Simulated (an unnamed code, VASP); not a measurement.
# Ga8Sb3As5 (random alloy of the zinc-blende GaAs-GaSb line, x = 0.375): VASP beside the unnamed code, part 2 of 2

One calculation is typed for both programs; each brings its own data sets. How far apart do they land? Of the first pair: The structure shown is the start of the unnamed-code relaxation below; VASP solves that cell, so the two are compared at the walk's first step.

VASP 6.6.1 and the unnamed code.

So far: The starting structure; the unnamed code: relaxation, PBE.

## Step 3: VASP: single point, PBE, start cell, pair 1

Level of this step: PBE; plane waves and PAW (Ga_d, As, Sb) (VASP).

The same cell, functional, mesh and smearing now go to VASP, with its own data sets.

Lines of VASP's logs that name or quote its potential files are left out.

Input file INCAR:

```
SYSTEM = Ga8Sb3As5
PREC = Accurate
ENCUT = 400
EDIFF = 1E-06
NELM = 120
ISMEAR = 0
SIGMA = 0.05
LREAL = Auto
ALGO = Normal
GGA = PE
NBANDS = 336
LORBIT = 11
LWAVE = .FALSE.
LCHARG = .FALSE.
ISIF = 2
LASPH = .TRUE.
GGA_COMPAT = .FALSE.
EFERMI = MIDGAP
NCORE = 2
```

Input file POSCAR:

```
Ga8Sb3As5
1.0
   11.8450000000      0.0000000000      0.0000000000
    0.0000000000     11.8450000000      0.0000000000
    0.0000000000      0.0000000000     11.8450000000
Ga As Sb
32 20 12
Direct
    0.0027437737      0.9989700295      0.9991135500
    0.0029463909      0.2487125369      0.2505360912
    0.2494639088      0.9993499367      0.2519121992
    0.2500717602      0.2509835374      0.9981426762
    0.0015196285      0.9988518362      0.4997889405
    0.9988265091      0.2493288307      0.7488391726
    0.2481131279      0.0003967919      0.7527986492
    0.2487378641      0.2528577459      0.5000928662
    0.0002026171      0.5010384128      0.0005065428
    0.9996538624      0.7509919797      0.2514225412
    0.2487294217      0.5021190376      0.2508737864
    0.2519121992      0.7525707049      0.0036893204
    0.0002701562      0.5014774166      0.5005318700
    0.0003883495      0.7512874631      0.7496158717
    0.2503334740      0.5002026171      0.7488729422
    0.2520219502      0.7503081469      0.4993668214
    0.4994174757      0.0000675390      0.9989531448
    0.5006838328      0.2510004221      0.2481468974
    0.7495483326      0.0000590967      0.2476825665
    0.7505867455      0.2477838751      0.9999324610
    0.4999577881      0.9986914310      0.5021528071
    0.5027522161      0.2505698607      0.7479780498
    0.7479189531      0.0009286619      0.7513381173
    0.7513465597      0.2500802026      0.4996791895
    0.5008864500      0.5002279443      0.0001266357
    0.4994765724      0.7458927818      0.2517517940
    0.7497678345      0.4997973829      0.2500295483
    0.7504178978      0.7494976783      0.0008442381
    0.5036977628      0.4968003377      0.4989109329
    0.5000675390      0.7496158717      0.7522498945
    0.7478514141      0.5005318700      0.7508484593
    0.7509497678      0.7504094555      0.5004727733
    0.1231912199      0.1264584213      0.1211059519
    0.3769269734      0.3765217391      0.1258505699
    0.1234191642      0.1245504432      0.6259012241
    0.1235711271      0.3738708316      0.8749767835
    0.3739214859      0.3753229211      0.6285521317
    0.1265681722      0.8754833263      0.3764879696
    0.1215871676      0.6244829042      0.6263993246
    0.1246601942      0.8753229211      0.8756859434
    0.3739214859      0.8757197130      0.6251329675
    0.6261798227      0.1242465175      0.1270662727
    0.6252933727      0.3762515829      0.3733896159
    0.8722667792      0.3768932039      0.1256901646
    0.6264584213      0.3746897425      0.8739805825
    0.6260363022      0.6253862389      0.1261460532
    0.6286872098      0.8757534825      0.3748332630
    0.8731110173      0.6241283242      0.3733220768
    0.8747066273      0.8766737020      0.1253609118
    0.6265175179      0.6292697341      0.6245842127
    0.8771802448      0.6248121570      0.8739636978
    0.8748839173      0.8769607429      0.6256226256
    0.1245757704      0.3774672858      0.3715238497
    0.3731363444      0.1247108485      0.3735162516
    0.3762515829      0.1246770789      0.8734993668
    0.1244069228      0.6230730266      0.1244069228
    0.3745040101      0.6258168003      0.3748670325
    0.3726382440      0.8725622626      0.1241536513
    0.3756437315      0.6252089489      0.8769100886
    0.8755339806      0.1264330941      0.3735500211
    0.6283157450      0.1218573238      0.6270915998
    0.8739468130      0.1258758970      0.8730688054
    0.8748332630      0.3764710848      0.6262726889
    0.6245082313      0.8761502744      0.8744617982
```

Input file KPOINTS:

```
Automatic mesh
0
Gamma
1 1 1
0 0 0
```

Potentials, in the order of the species: Ga_d, As and Sb (PBE family, release 64).

Started as:

```console
mpirun -np 8 vasp_gam
```

Numbers of over 12 decimals in the logs are rounded to 6 here.

The program printed:

```text
[banner, memory and clock lines left out]
running    8 mpi-ranks, on    1 nodes
[...]
LDA part: xc-table for (Slater+PW92), standard interpolation
 POSCAR, INCAR and KPOINTS ok, starting setup
[...]
entering main loop
       N       E                     dE             d eps       ncg     rms          rms(c)
DAV:   1     0.830563804833E+04    0.83056E+04   -0.20580E+05   720   0.231E+03
DAV:   2     0.194353067641E+04   -0.63621E+04   -0.61778E+04   696   0.646E+02
DAV:   3     0.304872456789E+02   -0.19130E+04   -0.18041E+04   840   0.224E+02
DAV:   4    -0.231668289679E+03   -0.26216E+03   -0.24872E+03   824   0.787E+01
[...]
DAV:  15    -0.243637824425E+03   -0.42652E-04   -0.42016E-04  1016   0.584E-02    0.941E-03
DAV:  16    -0.243637825066E+03   -0.64101E-06   -0.20517E-05   736   0.280E-02    0.554E-03
DAV:  17    -0.243637825496E+03   -0.42972E-06   -0.29643E-06   560   0.213E-02
   1 F= -.24363783E+03 E0= -.24359880E+03  d E =-.780591E-01
```

Hardware: 8 MPI ranks of Intel Xeon 6975P-C (Granite Rapids), shared host.

OUTCAR, selected parts (step 3):

```text
  Total       19.0559730     19.3238591     18.8845350      2.1748857      1.4494898     -0.6452774
  in kB       18.3711573     18.6294164     18.2058803      2.0967267      1.3973994     -0.6220880
  external PRESSURE =      18.4021513 kB  Pullay stress =       0.0000000 kB

 POSITION                                       TOTAL-FORCE (eV/Angst)
 -----------------------------------------------------------------------------------
      0.03250     11.83280     11.83450         0.271731     -0.474466      0.557870
      0.03490      2.94600      2.96760        -0.233081      0.076456     -1.555449
      2.95490     11.83730      2.98390        -1.359443     -0.057265     -0.362778
      2.96210      2.97290     11.82300        -0.496058      0.628252      0.693802
      0.01800     11.83140      5.92000         0.469586     -0.471285      0.623557
     11.83110      2.95330      8.87000         1.410177      0.043249      0.032917
      2.93890      0.00470      8.91690        -0.582580     -0.698534     -0.832166
      2.94630      2.99510      5.92360         0.067112     -0.167785      1.259755
      0.00240      5.93480      0.00600        -0.814545     -0.921856     -0.777246
     11.84090      8.89550      2.97810        -0.550551      0.523982      0.527374
      2.94620      5.94760      2.97160         0.966051     -0.689015     -0.798683
      2.98390      8.91420      0.04370        -1.105240      0.003193     -1.145431
      0.00320      5.94000      5.92880        -0.104821      1.144933     -0.101757
      0.00460      8.89900      8.87920        -0.090239      0.003287      0.047689
[...]
-----------------------------------------------------------------------------------
    total drift:                                0.022399      0.060719     -0.011389

  FREE ENERGIE OF THE ION-ELECTRON SYSTEM (eV)
  ---------------------------------------------------
  free  energy   TOTEN  =      -243.6378254957 eV

  energy  without entropy=     -243.5597664037  energy(sigma->0) =     -243.59879595

[... 2 further parts left out ...]
```

The run ends at a pressure of 1.84 GPa, with forces up to 1.6 eV/Å.

## Step 4: Side by side

Known differences besides the potentials themselves: the data sets hold 896 valence electrons in the unnamed code (on its default PAW (the set named soft_2) files) and 576 in VASP; the cutoff is 420 eV in the unnamed code and 400 eV in VASP (PREC = Accurate, projectors in real space). Total energies have different zeros and are not compared.

Forces on 10 of the 64 atoms, those with the largest forces and the largest differences (eV/Å; atoms numbered as in POSCAR):

| atom | unnamed code x, y, z | VASP x, y, z |
| --- | --- | --- |
| Ga2 | -0.233, 0.078, -1.550 | -0.233, 0.076, -1.555 |
| Ga9 | -0.812, -0.920, -0.776 | -0.815, -0.922, -0.777 |
| Ga11 | 0.965, -0.687, -0.797 | 0.966, -0.689, -0.799 |
| Ga12 | -1.098, 0.006, -1.140 | -1.105, 0.003, -1.145 |
| Ga23 | 1.103, -0.943, -0.485 | 1.105, -0.948, -0.484 |
| Ga26 | 1.524, 0.510, -0.262 | 1.530, 0.514, -0.261 |
| Ga30 | -0.031, 0.046, -1.480 | -0.030, 0.046, -1.482 |
| As52 | 0.010, -0.093, -0.011 | 0.007, -0.080, -0.006 |
| Sb55 | -0.032, 0.363, 0.061 | -0.023, 0.356, 0.050 |
| Sb64 | 0.138, -0.221, 0.203 | 0.129, -0.209, 0.195 |

The forces differ by 4.5 meV/Å r.m.s., which is 0.9 % of the r.m.s. force of 0.510 eV/Å (both taken over all components).

## Step 5: unnamed code: relaxation, PBE

This run makes the geometry at which the two programs are then compared. The cell compared in this pair holds 1698.62 Å³, against 1661.90 Å³ for the pair before.

The structure compared here is the end of the unnamed-code relaxation.

This is the run of step 2 again, met here at its other cell.

## Step 6: VASP: single point, PBE, relaxed cell, pair 2

The same cell, functional, mesh and smearing now go to VASP, with its own data sets.

INCAR, as its differences from that of step 3:

```diff
@@ -2,3 +2,3 @@
 PREC = Accurate
-ENCUT = 400
+ENCUT = 500
 EDIFF = 1E-06
```

Input file POSCAR:

```
Ga8Sb3As5
1.0
   11.9286300000     -0.0599510000      0.0552150000
   -0.0599510000     11.9248360000      0.0531240000
    0.0552150000      0.0531240000     11.9421410000
Ga As Sb
32 20 12
Direct
    0.0051100000      0.9931300000      0.0058000000
    0.9987100000      0.2522600000      0.2353900000
    0.2358700000      0.0025900000      0.2518200000
    0.2440000000      0.2568700000      0.0050600000
    0.0049100000      0.9967600000      0.5063900000
    0.0132300000      0.2495200000      0.7488700000
    0.2469400000      0.9935100000      0.7454600000
    0.2524700000      0.2503200000      0.5125300000
    0.9928600000      0.4946400000      0.9913200000
    0.9939300000      0.7561500000      0.2576600000
    0.2608100000      0.4967700000      0.2407000000
    0.2455600000      0.7578900000      0.9898900000
    0.0005000000      0.5171300000      0.4968600000
    0.9984900000      0.7484500000      0.7513900000
    0.2427600000      0.4960600000      0.7431900000
    0.2429400000      0.7546700000      0.5030200000
    0.5095500000      0.0107800000      0.0036200000
    0.5058000000      0.2557300000      0.2459900000
    0.7456900000      0.9938000000      0.2433200000
    0.7453400000      0.2568800000      0.0033800000
    0.4997300000      0.9863200000      0.4962200000
    0.5014500000      0.2646700000      0.7519500000
    0.7616200000      0.9957300000      0.7405200000
    0.7467200000      0.2594300000      0.4900300000
    0.5063800000      0.4985100000      0.0061100000
    0.5147800000      0.7488300000      0.2482400000
    0.7535800000      0.5015100000      0.2512700000
    0.7594100000      0.7430000000      0.0060200000
    0.5073000000      0.4953300000      0.5062600000
    0.4999500000      0.7503800000      0.7355000000
    0.7447200000      0.5092000000      0.7574500000
    0.7513900000      0.7494000000      0.4999400000
    0.1212900000      0.1243600000      0.1239100000
    0.3786300000      0.3719700000      0.1235700000
    0.1269600000      0.1205000000      0.6283100000
    0.1234900000      0.3745100000      0.8756600000
    0.3742500000      0.3768300000      0.6287100000
    0.1196400000      0.8749500000      0.3798200000
    0.1215700000      0.6277800000      0.6273700000
    0.1198600000      0.8743000000      0.8723300000
    0.3704600000      0.8713300000      0.6229100000
    0.6273400000      0.1283600000      0.1287100000
    0.6240200000      0.3789100000      0.3723700000
    0.8709100000      0.3766300000      0.1235800000
    0.6243700000      0.3793100000      0.8798300000
    0.6309400000      0.6211200000      0.1280500000
    0.6285600000      0.8697300000      0.3755100000
    0.8710100000      0.6279600000      0.3763500000
    0.8746900000      0.8716500000      0.1279800000
    0.6264900000      0.6244900000      0.6248800000
    0.8741200000      0.6240700000      0.8763400000
    0.8782900000      0.8682900000      0.6238800000
    0.1237500000      0.3750900000      0.3760300000
    0.3737700000      0.1241600000      0.3762000000
    0.3712100000      0.1270400000      0.8764700000
    0.1196500000      0.6240100000      0.1242400000
    0.3772700000      0.6239600000      0.3791300000
    0.3738700000      0.8761400000      0.1278500000
    0.3738800000      0.6215400000      0.8728600000
    0.8741300000      0.1215500000      0.3732600000
    0.6223400000      0.1238100000      0.6242900000
    0.8769700000      0.1238400000      0.8792100000
    0.8746900000      0.3793000000      0.6278400000
    0.6277600000      0.8708100000      0.8759300000
```

KPOINTS is that of step 3.

Started as:

```console
mpirun -np 8 vasp_gam
```

The program printed:

```text
[... set-up lines as in an earlier step ...]
 entering main loop
       N       E                     dE             d eps       ncg     rms          rms(c)
DAV:   1     0.911753457917E+04    0.91175E+04   -0.23458E+05   704   0.260E+03
DAV:   2     0.230866283979E+04   -0.68089E+04   -0.65996E+04   672   0.748E+02
DAV:   3     0.692798677460E+02   -0.22394E+04   -0.21263E+04   856   0.254E+02
DAV:   4    -0.227110678679E+03   -0.29639E+03   -0.28242E+03   800   0.865E+01
[...]
DAV:  15    -0.246749678435E+03   -0.42266E-04   -0.43684E-04  1048   0.725E-02    0.113E-02
DAV:  16    -0.246749680224E+03   -0.17889E-05   -0.35587E-05   776   0.340E-02    0.632E-03
DAV:  17    -0.246749679909E+03    0.31495E-06   -0.72547E-06   656   0.275E-02
   1 F= -.24674968E+03 E0= -.24674931E+03  d E =-.736874E-03
```

From OUTCAR (step 6):

```text
  Total        0.8644947      1.0596145      1.3133031     -0.0995438      0.0664185     -0.0659292
  in kB        0.8154112      0.9994528      1.2387377     -0.0938920      0.0626474     -0.0621859
  external PRESSURE =       1.0178672 kB  Pullay stress =       0.0000000 kB

 POSITION                                       TOTAL-FORCE (eV/Angst)
 -----------------------------------------------------------------------------------
      0.00174     11.84291      0.12231        -0.000751     -0.001868     -0.006712
     11.91112      2.96079      2.87961         0.001192     -0.002274     -0.010653
      2.82735      0.03012      3.02043         0.007453     -0.005401     -0.009989
      2.89547      3.04877      0.08755         0.001888     -0.002186     -0.004118
      0.02677     11.91281      6.10060         0.001100     -0.006192     -0.003145
      0.18421      3.01447      8.95710        -0.003365     -0.000065     -0.017452
      2.92725     11.87224      8.96880         0.000958     -0.002057     -0.003448
      3.02491      2.99712      6.14794        -0.001405     -0.002050     -0.007000
     11.86854      5.89164     11.91958         0.005200      0.000679     -0.008549
     11.82512      8.97107      3.17206         0.006030      0.000313     -0.006917
      3.09461      5.92105      2.91526        -0.004544     -0.000686     -0.014712
      2.93841      9.07558     11.87523         0.005900      0.000599     -0.006038
      0.00240      6.19306      5.96107        -0.002095     -0.003261     -0.011512
     11.90724      8.90520      9.06810         0.000749     -0.001392     -0.006966
[...]
-----------------------------------------------------------------------------------
    total drift:                                0.004734     -0.013750     -0.004952

  FREE ENERGIE OF THE ION-ELECTRON SYSTEM (eV)
  ---------------------------------------------------
  free  energy   TOTEN  =      -246.7496799087 eV

  energy  without entropy=     -246.7489430352  energy(sigma->0) =     -246.74931147

[... 1 part as in an earlier step ...]

[... 1 further part left out ...]
```

The run ends at a pressure of 0.10 GPa, with forces up to 0.019 eV/Å.

## Step 7: Differences

What differs besides the data sets and the points named for the pairs above, as far as they apply: the data sets hold 896 valence electrons in the unnamed code (on its default PAW (the set named soft_2) files) and 576 in VASP; the cutoff is 420 eV in the unnamed code and 500 eV in VASP (PREC = Accurate, projectors in real space). Total energies have different zeros and are not compared.

Compared:

| quantity | unnamed code | VASP | difference |
| --- | --- | --- | --- |
| pressure (GPa) | 0.00 | 0.10 | -0.10 |
| gap on the k mesh (eV) | 0.211 | 0.211 | 0.000 |

The largest component of a force difference here is 7 meV/Å. A gap on the mesh is an upper bound, since the band edges may lie between its points.

## Step 8: Results

| Item | Value |
| --- | --- |
| r.m.s. force difference (single point, PBE, start cell, pair 1) | 0.88 % of the r.m.s. force |
| difference in gap on the k mesh (single point, PBE, relaxed cell, pair 2) | 1.9e-4 eV |

**Reading.** The r.m.s. force difference is 0.88 % of the r.m.s. force (single point, PBE, start cell, pair 1), within the 3 % picked in this series as the mark of a large difference. The data sets hold unlike numbers of valence electrons (896 in the unnamed code and 576 in VASP), so part of the differences may come from the potentials. Such differences can come from data sets, numerical settings and the points named under the comparisons, not from the functional's error against experiment.

[Lines on the potential files, build, host, timing and source positions are cut from VASP's logs without a mark.]

[Logs are printed without paths, hosts, clocks, repeated set-up lines and the standing remarks that a program may print on its own settings, such as how far it seeks lower states.]

[Hosts, paths, dates, database ids (printed as entryN), source tags and the programs' standing remarks are cut or masked in the printed files.]

[VASP runs that did not converge can be left out without a line of their own.]
